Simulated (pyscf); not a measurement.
One four-centre exchange on the singlet surface with elements of a group swapped. ωB97M-D3(BJ)/def2-TZVP, kJ/mol, from the separated reactants. Structures and frequencies: ωB97X-D3(BJ)/def2-SVP in PySCF.

| step | barrier | reaction energy | imaginary mode (i cm⁻¹) |
|---|---|---|---|
| H₂B–O–GeH₃ + HCl → Cl–GeH₃ + H₂B–OH | ? | ? | 217 |
| H₂B–O–SiH₃ + HF -> F–SiH₃ + H₂B–OH | 71.7 | -51.0 | 693 |

### Question
What belongs in the gaps?

### Answer

- H₂B–O–GeH₃ + HCl → Cl–GeH₃ + H₂B–OH, barrier: 52.4
- H₂B–O–GeH₃ + HCl → Cl–GeH₃ + H₂B–OH, reaction energy: -49.4

Row 1: On the reactant side the descent ends in a complex, 24.1 kJ/mol under the separated species and 72.1 kJ/mol under the saddle at ωB97X-D3(BJ)/def2-TZVP. On the product side the descent ends in a complex, 18.4 kJ/mol under the separated species and 119.1 kJ/mol under the saddle at ωB97X-D3(BJ)/def2-TZVP. Row 2: On the reactant side the descent ends in a complex, 26.4 kJ/mol under the separated species and 100.3 kJ/mol under the saddle at ωB97X-D3(BJ)/def2-TZVP. Each row is the saddle that its search found. Elements up to Kr have no core potential and no relativistic terms here.
